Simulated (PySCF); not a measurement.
Gas-phase reaction: 2 AuF + 2 H = 2 AuH + F2

Computed with PySCF (xtb for GFN2) and rigid-rotor harmonic-oscillator thermochemistry at 1 bar. † marks an energy on the PBE0/def2-TZVP geometry and frequencies; other levels use their own. CCSD(T) freezes the core. Open shells (unrestricted): H (multiplicity 2); the rest are closed-shell singlets. GFN2 has no spin-polarisation term. Au: scalar-relativistic def2 core potential, no spin-orbit coupling. CCSD(T) isn't extrapolated to the basis-set limit; its ΔH°(298 K) is -197.8 kJ in def2-SVP and -191.9 kJ in def2-TZVPP. The harmonic model lacks anharmonicity and excited electronic states, which grow with temperature; levels with a mode under 35 cm⁻¹ are left out. Warning, large T1 diagnostic: AuF, AuH (CCSD(T)/def2-SVP†).

ΔH° and ΔS° at 298 K: CCSD(T)/def2-SVP† -198 kJ, -89 J/K; GFN2-xTB -321 kJ, -93 J/K; HF/def2-TZVP† 37 kJ, -89 J/K.

Task: With the heat capacities included, give log10 K (1 bar) at 500, 800, 1400, 1600, 2500 K from CCSD(T)/def2-SVP†, GFN2-xTB, HF/def2-TZVP†.

Result: 
```csv
T (K),CCSD(T)/def2-SVP†,GFN2-xTB,HF/def2-TZVP†
500,15.9,28.6,-8.6
800,7.8,15.7,-7.5
1400,1.9,6.4,-6.8
1600,0.9,4.8,-6.7
2500,-1.7,0.8,-6.6
```
